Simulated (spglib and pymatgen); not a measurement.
Space group Imma (No. 74); a = 7.824 Å, b = 8.500 Å, c = 4.956 Å, α = 90.00°, β = 90.00°, γ = 90.00°

| atom | site | symmetry | x | y | z |
|---|---|---|---|---|---|
| Ca | 4e | mm2 | 0.0000 | 0.2500 | 0.2698 |
| Ni | 8h | m.. | 0.0000 | 0.5831 | 0.2206 |
| Ni | 4d | .2/m. | 0.2500 | 0.2500 | 0.7500 |
| Ni | 8f | 2.. | 0.2597 | 0.0000 | 0.0000 |

### Question
Do the factor-group analysis of the Γ-point phonons.

### Answer
Point group mmm, 12 atoms in the primitive cell, 36 modes. Γ = 4Ag + 3B1g + 4B2g + 4B3g + 3Au + 7B1u + 6B2u + 5B3u. Acoustic: B1u + B2u + B3u. IR active: 6B1u + 5B2u + 4B3u. Raman active: 4Ag + 3B1g + 4B2g + 4B3g. Silent: 3Au. (Labels as in phonopy's character tables, standard setting.)

Coordinates from mp-1101884 of the Materials Project (computed, not measured). Worked out with spglib and pymatgen to 0.01 Å.
